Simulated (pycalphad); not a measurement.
All values are pycalphad results on the COST 507 light-alloy database (1999) (1 atm), not direct measurements. These are 1990s assessments: newer ones move some temperatures and phases. Phase fractions are per mole of atoms.

**Question.** Give the equilibrium state of Al-0.75Zn-6.43Sn (at.%) at 102 °C.

**Answer.** 
```
T = 375.00 K, P = 101325 Pa, N = 1 mol of atoms
G = -11470 J/mol, H = 2033 J/mol, S = 36.01 J/(mol K)  (SER reference)
chemical potentials (J/mol): Al -10862, Zn -18245, Sn -19452
phase             fraction      x(Al)      x(Zn)      x(Sn)
FCC_A1              0.9355     0.9921     0.0079   6.74e-07
BCT_A5              0.0645     0.0014     0.0014     0.9972
```

**Question.** Give the equilibrium state of Al-0.75Zn-6.43Sn (at.%) at 452 °C.

**Answer.** FCC_A1, fraction 0.920, with 0.64 Zn, 0.08 Sn at.%; LIQUID, fraction 0.080, with 2.1 Zn, 79.8 Sn at.%.

FCC_A1 is fcc; BCT_A5 is bct (Sn).
